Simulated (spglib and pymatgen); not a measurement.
# Er₃(AlNi₃)₂ structure problem

Space group Im-3m (No. 229); a = 8.796 Å, b = 8.796 Å, c = 8.796 Å, α = 90.00°, β = 90.00°, γ = 90.00°

```
atom  site  symmetry       x       y       z
----  ----  --------  ------  ------  ------
Er     12e      4m.m  0.0000  0.0000  0.2944
Al      8c      .-3m  0.2500  0.2500  0.2500
Ni     24h      m.m2  0.0000  0.3339  0.3339
```

Question: Which reflections appear in the electron diffraction pattern down [112]?

Answer: one of each Friedel pair, out to 0.64 1/Å (kinematic intensities, thin crystal, no double diffraction; above 0.5 % of the strongest):

```csv
hkl,g (1/Å),d (Å),I (%)
1 -1 0,0.161,6.220,1.2
2 -2 0,0.322,3.110,3.0
2 2 -2,0.394,2.539,25
3 1 -2,0.425,2.351,5.3
1 3 -2,0.425,2.351,5.3
3 -3 0,0.482,2.073,100
4 0 -2,0.508,1.967,2.0
0 4 -2,0.508,1.967,2.0
5 -1 -2,0.623,1.606,3.6
1 -5 2,0.623,1.606,3.6
4 -4 0,0.643,1.555,5.2
```

Structure: Materials Project mp-17141, relaxed with DFT. Worked out with spglib and pymatgen to 0.01 Å.
